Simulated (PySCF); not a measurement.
Gas-phase reaction: 2 HPO3 → 2 PO2 + H2O2

Energies from PySCF, thermal terms from the rigid-rotor harmonic-oscillator model, ideal gas at 1 bar. S°(298 K) at PBE0/def2-TZVP differs from the NASA 1993 table for H2O2 (-8 J/mol/K); whether the harmonic model or the table's entry is off was not settled. † marks an energy on the PBE0/def2-TZVP geometry and frequencies; other levels use their own. MP2 and CCSD(T) freeze the core. Open shells (unrestricted): PO2 (multiplicity 2); the rest are closed-shell singlets. B3LYP is the form with VWN-RPA correlation. No R ln 2 is added for the mirror-image form of H2O2. HPO3: computed as isolated molecules; such fragments, hydroxides, amides, oligomers or adducts are transient or little studied in the gas. MP2 isn't extrapolated to the basis-set limit; its ΔH°(298 K) is 632.5 kJ in def2-SVP and 714.8 kJ in def2-TZVPP. CCSD(T) isn't extrapolated to the basis-set limit; its ΔH°(298 K) is 593.9 kJ in def2-SVP and 678.8 kJ in def2-TZVPP. The harmonic model lacks anharmonicity and excited electronic states, which grow with temperature; levels with a mode under 35 cm⁻¹ are left out. Internal rotation in HPO3, H2O2 is treated as a harmonic vibration of one conformer, which makes the entropy rough.

```json
[
 {"level": "B3LYP/def2-TZVP†", "ΔE electronic, kJ": "653", "ΔH°(298 K), kJ": "641", "ΔS°(298 K), J/K": "177", "ΔG°(1000 K), kJ": "467"},
 {"level": "CCSD(T)/def2-SVP†", "ΔE electronic, kJ": "606", "ΔH°(298 K), kJ": "594", "ΔS°(298 K), J/K": "177", "ΔG°(1000 K), kJ": "420"},
 {"level": "HF/def2-TZVP†", "ΔE electronic, kJ": "721", "ΔH°(298 K), kJ": "709", "ΔS°(298 K), J/K": "177", "ΔG°(1000 K), kJ": "535"},
 {"level": "MP2/def2-SVP†", "ΔE electronic, kJ": "644", "ΔH°(298 K), kJ": "633", "ΔS°(298 K), J/K": "177", "ΔG°(1000 K), kJ": "458"},
 {"level": "MP2/def2-TZVPP†", "ΔE electronic, kJ": "727", "ΔH°(298 K), kJ": "715", "ΔS°(298 K), J/K": "177", "ΔG°(1000 K), kJ": "541"},
 {"level": "PBE/def2-SVP", "ΔE electronic, kJ": "585", "ΔH°(298 K), kJ": "574", "ΔS°(298 K), J/K": "176", "ΔG°(1000 K), kJ": "402"},
 {"level": "PBE/def2-TZVP†", "ΔE electronic, kJ": "632", "ΔH°(298 K), kJ": "620", "ΔS°(298 K), J/K": "177", "ΔG°(1000 K), kJ": "446"},
 {"level": "PBE0/def2-QZVP†", "ΔE electronic, kJ": "685", "ΔH°(298 K), kJ": "673", "ΔS°(298 K), J/K": "177", "ΔG°(1000 K), kJ": "499"},
 {"level": "PBE0/def2-SVP†", "ΔE electronic, kJ": "634", "ΔH°(298 K), kJ": "622", "ΔS°(298 K), J/K": "177", "ΔG°(1000 K), kJ": "448"},
 {"level": "PBE0/def2-TZVP", "ΔE electronic, kJ": "685", "ΔH°(298 K), kJ": "674", "ΔS°(298 K), J/K": "177", "ΔG°(1000 K), kJ": "499"},
 {"level": "LDA/def2-TZVP†", "ΔE electronic, kJ": "717", "ΔH°(298 K), kJ": "705", "ΔS°(298 K), J/K": "177", "ΔG°(1000 K), kJ": "531"}
]
```
ΔH° is lowest at PBE/def2-SVP and highest at MP2/def2-TZVPP†. No reference value is set beside these.
